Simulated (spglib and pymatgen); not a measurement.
Space group Fm-3m (No. 225); a = 5.5250 Å, b = 5.5250 Å, c = 5.5250 Å, α = 90.00°, β = 90.00°, γ = 90.00°

| atom | site | symmetry | x | y | z |
|---|---|---|---|---|---|
| Y | 4b | m-3m | 0.5000 | 0.5000 | 0.5000 |
| S | 4a | m-3m | 0.0000 | 0.0000 | 0.0000 |

Generate every atomic position in the conventional cell.

8 atoms, in fractional coordinates:

| atom | x | y | z |
|---|---|---|---|
| Y | 0.0000 | 0.0000 | 0.5000 |
| Y | 0.0000 | 0.5000 | 0.0000 |
| Y | 0.5000 | 0.0000 | 0.0000 |
| Y | 0.5000 | 0.5000 | 0.5000 |
| S | 0.0000 | 0.0000 | 0.0000 |
| S | 0.0000 | 0.5000 | 0.5000 |
| S | 0.5000 | 0.0000 | 0.5000 |
| S | 0.5000 | 0.5000 | 0.0000 |

Structure: Materials Project mp-1534, relaxed with DFT. (spglib and pymatgen; tolerance 0.01 Å.)
